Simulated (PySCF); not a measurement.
Gas-phase reaction: 2 CHCl2 + Cl2 + CH4 → 3 CH2Cl2

Computed with PySCF (xtb for GFN2) and rigid-rotor harmonic-oscillator thermochemistry at 1 bar. † marks an energy on the PBE0/def2-TZVP geometry and frequencies; other levels use their own. MP2 freezes the core. Open shells (unrestricted): CHCl2 (multiplicity 2); the rest are closed-shell singlets. GFN2 has no spin-polarisation term. CHCl2: computed as isolated molecules; such fragments, hydroxides, amides, oligomers or adducts are transient or little studied in the gas. MP2 isn't extrapolated to the basis-set limit.

MP2/def2-SVP† gives ΔH°(298 K) = -409 kJ.

Problem. What do GFN2-xTB, LDA/def2-TZVP†, MP2/def2-TZVPP† give?

Solution. GFN2-xTB: -357 kJ; LDA/def2-TZVP†: -404 kJ; MP2/def2-TZVPP†: -421 kJ. For scale, ΔH°(298 K) is -409 kJ at this level, -386 kJ at ωB97M-V/def2-TZVP†, and runs from -421 to -298 kJ over the 20 levels computed.
